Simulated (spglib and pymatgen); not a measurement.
Film: La5Sb3, P6₃/mcm (No. 193), a = b = 9.5883 Å, c = 6.6745 Å, α = β = 90.00°, γ = 120.00°.

Substrate: Ge, Fd-3m, origin choice 1 (No. 227), a = b = c = 5.6749 Å, α = β = γ = 90.00°; face (001).

How well do low-index faces of La5Sb3 match Ge (001)? Give a small common cell within about 3 % in length and 1 % in angle.

One answer among several that fit: lattice matching after Zur and McGill, cells up to 250 Å², about 3 % in length and 1 % in angle, strain as put on the film; geometry alone, chemistry at the interface ignored.

| film face | film meshes | substrate meshes | area (Å²) | side 1 (Å) | side 2 (Å) | angle (°) | strain 1 (%) | strain 2 (%) |
|---|---|---|---|---|---|---|---|---|
| (001) | none | – | – | – | – | – | – | – |
| (100) | 3 | 12 | 193.2 | 12.04 | 16.05 | 90.0 | +3.0 | -2.3 |
| (110) | none | – | – | – | – | – | – | – |
| (101) | none | – | – | – | – | – | – | – |

Ge: The structure is the DFT-relaxed one (GGA, GGA+U or r2SCAN) of Materials Project entry mp-32.

The structure is the DFT-relaxed one (GGA, GGA+U or r2SCAN) of Materials Project entry mp-1106084. (spglib and pymatgen; tolerance 0.01 Å.)
